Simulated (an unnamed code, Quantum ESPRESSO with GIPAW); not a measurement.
# Na3WClO4: reducing one 17O shielding tensor by hand

A GIPAW calculation (PBEsol, plane-wave PAW, Quantum ESPRESSO with GIPAW in a patched development version; no macroscopic shape term) gives this shielding tensor, in ppm and Cartesian axes, for one O site of Na3WClO4 (atom 11; bound to WNa3; site symmetry m):

```
   -210.84        0.00        0.00
      0.00      -62.16     -138.76
      0.00     -123.33     -157.92
```

The cell is the P4/nmm form of a database entry, atoms relaxed, static and at 0 K, with no spin-orbit coupling beside its heavy atoms.

**Task.** Find the isotropic shielding, the principal values, span and skew, and the reduced anisotropy and asymmetry.

1. The isotropic value is a third of the trace: (-210.84 − 62.16 − 157.92) / 3 = -143.6 ppm.

2. Line positions depend to first order on the symmetric part alone, (σ + σᵀ)/2. The antisymmetric part, at most 7.7 ppm here, drops out. Less the isotropic value, the symmetric part is

```
    -67.20        0.00        0.00
      0.00       81.48     -131.04
      0.00     -131.04      -14.28
```

3. For this traceless matrix D, let p = tr(D²)/6 = 7617 and q = det(D)/2 = 616101. With φ = arccos(q / p^(3/2)) / 3 = 7.36°, the eigenvalues are 2√p cos(φ + 120°·m): 173.1, -67.2 and -105.9. So σ11 = -249.6, σ22 = -210.8 and σ33 = 29.5 ppm.

4. Span Ω = σ33 − σ11 = 279.0 ppm. Skew κ = 3(σ_iso − σ22)/Ω = 0.72.

5. In the Haeberlen order, zz is the value farthest from σ_iso (29.5), yy the nearest (-210.8). The reduced anisotropy is σ_zz − σ_iso = 173.1 ppm and η = (σ_yy − σ_xx)/(σ_zz − σ_iso) = 0.22.

6. From the shielding alone, a static powder pattern of a rigid site is 279.0 ppm wide, with its peak 240.3 ppm from the most shielded edge; the quadrupolar coupling of this nucleus reshapes it and can swamp it.

Wall times in the study that this comes from, which may hold more runs than are used here (PBEsol, Na3WClO4, 18 atoms), on shared hosts:

| program | run | k-mesh | cutoff | hardware | runs | wall time |
| --- | --- | --- | --- | --- | --- | --- |
| unnamed code | SCF and fields at the nuclei | 3×3×3 | 420 eV | 8 threads of Arm Neoverse N1 | 1 | 4.5 s |

Each time is that of one step. Some steps read the files of earlier runs, which need not all be listed here.

[Banner, clock, file and message-heading lines were taken out of the pw.x and gipaw.x logs.]

[Logs are printed without paths, hosts, clocks, repeated set-up lines and the standing remarks that a program may print on its own settings, such as how far it seeks lower states.]

[Hosts, paths, dates, database ids (printed as entryN), source tags and the programs' standing remarks are cut or masked in the printed files.]

[This study's Quantum ESPRESSO runs used a patched development version (8.0dev).]
